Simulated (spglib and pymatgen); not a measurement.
## TmZnRh in Pnma

```cif
data_Rh4Tm4Zn4
_chemical_formula_sum 'Tm4 Zn4 Rh4'
_space_group_name_H-M_alt 'Pnma'
_space_group_IT_number 62
_space_group_name_Hall '-P 2ac 2n'
_cell_length_a 6.81835
_cell_length_b 3.96558
_cell_length_c 8.00524
_cell_angle_alpha 90.000
_cell_angle_beta 90.000
_cell_angle_gamma 90.000
loop_
_atom_site_label
_atom_site_type_symbol
_atom_site_symmetry_multiplicity
_atom_site_Wyckoff_symbol
_atom_site_fract_x
_atom_site_fract_y
_atom_site_fract_z
_atom_site_occupancy
Tm1 Tm 4 c 0.03992 0.25000 0.68249 1
Zn1 Zn 4 c 0.13546 0.25000 0.06252 1
Rh1 Rh 4 c 0.25369 0.25000 0.37449 1
```

**Question.** What layers does a cut along (010) meet, and what is the surface unit cell?

**Answer.** Surface mesh 6.818 Å × 8.005 Å, angle 90.0°, area 54.58 Å². The stacking repeats (up to a lateral shift) every 3.966 Å. Layers (atoms within 0.1 Å grouped), per mesh:

| layer | height (Å) | atoms | gap to next (Å) |
|---|---|---|---|
| 1 | 0.00 | Rh2 Tm2 Zn2 | 1.98 |
| 2 | 1.98 | Rh2 Tm2 Zn2 | 1.98 |

The structure is the DFT-relaxed one (GGA, GGA+U or r2SCAN) of Materials Project entry mp-1207955. Worked out with spglib and pymatgen to 0.01 Å.
